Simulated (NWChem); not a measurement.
Isomers of C$_{3}$H$_{3}$NOSi, each optimised at PBE0/def2-SVP with NWChem, gas phase unless a solvent is named. Flexible species stand in one conformer each, which need not be the lowest.  Relative energies count from the lowest isomer at each level and are electronic, without zero-point energy, on those geometries.

A: C#C[SiH2]N=C=O
B: C#C[SiH2]OC#N
C: [SiH2]1OC=C1C#N
D: N#CC1=C[SiH2]O1

```json
[
 {"quantity": "relative energy, PBE0/def2-SVP (kcal/mol)", "A": "0.0", "B": "31.4", "C": "7.7", "D": "15.0"},
 {"quantity": "relative energy, PBE/def2-TZVP (kcal/mol)", "A": "0.0", "B": "29.1", "C": "7.6", "D": "14.4"},
 {"quantity": "relative energy, B3LYP/def2-TZVP (kcal/mol)", "A": "0.0", "B": "27.1", "C": "12.6", "D": "19.2"},
 {"quantity": "relative energy, LDA (Slater exchange, VWN5)/def2-TZVP (kcal/mol)", "A": "0.0", "B": "30.7", "C": "3.1", "D": "10.2"},
 {"quantity": "SMD solvation free energy in water, PBE0/def2-SVP (kcal/mol)", "A": "3.7", "B": "-0.8", "C": "-3.5", "D": "-1.2"}
]
```
